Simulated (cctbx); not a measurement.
# Reading a Patterson map

Space group I4/mmm (no. 139), a = 9.0370 Å, b = 9.0370 Å, c = 4.8120 Å, α = 90.00°, β = 90.00°, γ = 90.00°, content Os16 Y2 Mn8.

The data are simulated with cctbx, not measured: Ag Kα, λ = 0.56087 Å, to d = 0.7 Å, 95 % of the full sphere, strongest reflection 40000 counts, noise from counting, a 3 % proportional error and a noise floor of 4 counts (s.d.); no absorption, some extinction.

Patterson synthesis, origin scaled to 1000:

```text
Patterson group I 4/m m m
      u       v       w   height  length (A)
  0.000   0.000   0.000   1000.0     0.00
  0.238   0.238   0.000    229.8     3.04
  0.000   0.403   0.500    224.9     4.36
  0.138   0.263   0.000    222.7     2.68
  0.000   0.125   0.500    220.4     2.66
  0.139   0.139   0.500    215.2     2.99
  0.000   0.500   0.000    184.3     4.52
  0.000   0.279   0.000     99.9     2.52
  0.000   0.250   0.249     81.5     2.56
  0.000   0.236   0.500     77.0     3.22
  0.000   0.358   0.000     70.8     3.24
  0.111   0.251   0.245     35.6     2.75
  0.000   0.000   0.500     21.2     2.41
  0.181   0.181   0.144      6.0     2.41
```

Q: Assign the vectors.

A peak at u stands for all pairs with xi − xj = u, with weight Σ ZiZj against Σ Z² = 100458 at the origin. Peak heights follow these weights only roughly, since form factors, motion and series ripples differ, all vectors within 0.55 Å of a peak are counted as merged into it though the farther ones add only part of their weight, and F(000) is left out, which lowers the whole map:

| u | v | w | shortest length (Å) | height | 1000 ΣZiZj/ΣZ² | pairs in the cell |
| --- | --- | --- | --- | --- | --- | --- |
| 0.238 | 0.238 | 0.000 | 3.04 | 230 | 230 | 4 × Os–Os |
| 0.000 | 0.403 | 0.500 | 4.36 | 225 | 230 | 4 × Os–Os |
| 0.138 | 0.263 | 0.000 | 2.68 | 223 | 230 | 4 × Os–Os |
| 0.000 | 0.125 | 0.500 | 2.66 | 220 | 230 | 4 × Os–Os |
| 0.139 | 0.139 | 0.500 | 2.99 | 215 | 230 | 4 × Os–Os |
| 0.000 | 0.500 | 0.000 | 4.52 | 184 | 280 | 4 × Os–Os, 8 × Mn–Mn |
| 0.000 | 0.279 | 0.000 | 2.52 | 100 | 115 | 2 × Os–Os |
| 0.000 | 0.250 | 0.249 | 2.56 | 82 | 151 | 8 × Os–Mn |
| 0.000 | 0.236 | 0.500 | 3.22 | 77 | 118 | 4 × Os–Y |
| 0.000 | 0.358 | 0.000 | 3.24 | 71 | 118 | 4 × Os–Y |

The table stops at ten peaks or at a height of 45, below which ripples compete. In the model behind the data Os, the heaviest element, has 2 independent sites: (0.2630, 1/2, 0) and (0.8616, 1/2, 1/2), up to an allowed shift of origin; the Os–Os vectors are differences of these positions and their symmetry mates. The whole model:

```
atom  mult.       x    y    z  Ueq (Å²)
 Os1      8  0.2630  1/2    0    0.0125
 Os2      8  0.8616  1/2  1/2    0.0137
  Y1      2       0    0    0    0.0271
 Mn1      8     1/4  3/4  3/4    0.0216
```

This is a model crystal, built by substitution and not relaxed, with assumed displacement parameters.

Run time: 0.28 s on 1 thread of AMD EPYC 7R13 (Zen 3), shared host (cctbx, Patterson map, YMn4Os8).

[Logs are printed without paths, hosts, clocks, repeated set-up lines and the standing remarks that a program may print on its own settings, such as how far it seeks lower states.]
